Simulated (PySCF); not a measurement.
Gas-phase reaction: Ca + OH ⇌ CaOH

Computed with PySCF and rigid-rotor harmonic-oscillator thermochemistry at 1 bar. The comparison is the NASA 1993 polynomial table, which mixes measured and estimated data. † marks an energy on the PBE0/def2-TZVP geometry and frequencies; other levels use their own. Open shells (unrestricted): OH (multiplicity 2), CaOH (multiplicity 2); the rest are closed-shell singlets. Spin-orbit splitting is ignored; it lowers the true energy and changes the entropy of OH. The table's entry may be an old estimate for OH, CaOH (not checked at source).

| level | ΔH°(298 K), kJ |
|---|---|
| table | -411.0 |
| BLYP/def2-TZVP† | … |
| PBE0/def2-QZVP† | … |
| PBE0/def2-TZVP | -401.6 |
| r2SCAN/def2-TZVP† | -432.6 |
| LDA/def2-TZVP† | … |

Q: Some entries are withheld; supply them.

A: 
- BLYP/def2-TZVP†, ΔH°(298 K), kJ: -407.6
- PBE0/def2-QZVP†, ΔH°(298 K), kJ: -411.2
- LDA/def2-TZVP†, ΔH°(298 K), kJ: -492.3
